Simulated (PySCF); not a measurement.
Gas-phase reaction: B3O3F3 = 3 BF + 3 O

Energies from PySCF (xtb for GFN2), thermal terms from the rigid-rotor harmonic-oscillator model, ideal gas at 1 bar. The comparison is the NASA 1993 polynomial table, which mixes measured and estimated data. After a fit of one offset per element over all species, the range-separated, M06-2X, PBE0/def2-QZVP and CCSD(T)/def2-TZVPP enthalpies, where run, lie to one side of the table for B3O3F3 (-22 kJ/mol): a fault of the table's entry, another state or a shared error of the levels is possible; this was not checked at source. † marks an energy on the PBE0/def2-TZVP geometry and frequencies; other levels use their own. MP2 freezes the core. Open shells (unrestricted): O (multiplicity 3, electronic degeneracy 9); the rest are closed-shell singlets. GFN2 has no spin-polarisation term. Spin-orbit splitting is ignored; it lowers the true energy and changes the entropy of O. MP2 isn't extrapolated to the basis-set limit; its ΔH°(298 K) is 2874.0 kJ in def2-SVP and 2888.3 kJ in def2-TZVPP. The harmonic model lacks anharmonicity and excited electronic states, which grow with temperature; levels with a mode under 35 cm⁻¹ are left out. The table's entry may be an old estimate for B3O3F3, BF (not checked at source).

| level | ΔH°(298 K), kJ | minus table | ΔG°(2500 K), kJ |
|---|---|---|---|
| table | 2765.0 | - | 912.0 |
| BLYP/def2-TZVP† | 2750.0 | -15.0 | 889.6 |
| GFN2-xTB | 3966.2 | 1201.2 | 2139.9 |
| HF/def2-TZVP† | 2123.5 | -641.5 | 263.1 |
| MP2/def2-TZVPP† | 2888.3 | 123.3 | 1027.9 |
| PBE/def2-SVP | 2991.4 | 226.4 | 1140.5 |
| PBE/def2-TZVP† | 2882.6 | 117.6 | 1022.1 |
| PBE0/def2-QZVP† | 2826.1 | 61.1 | 965.6 |
| PBE0/def2-SVP† | 2920.0 | 155.0 | 1059.5 |
| PBE0/def2-TZVP | 2826.1 | 61.1 | 965.6 |
| LDA/def2-TZVP† | 3334.0 | 569.0 | 1473.6 |
| ωB97X-V/def2-TZVP† | 2809.3 | 44.3 | 948.9 |
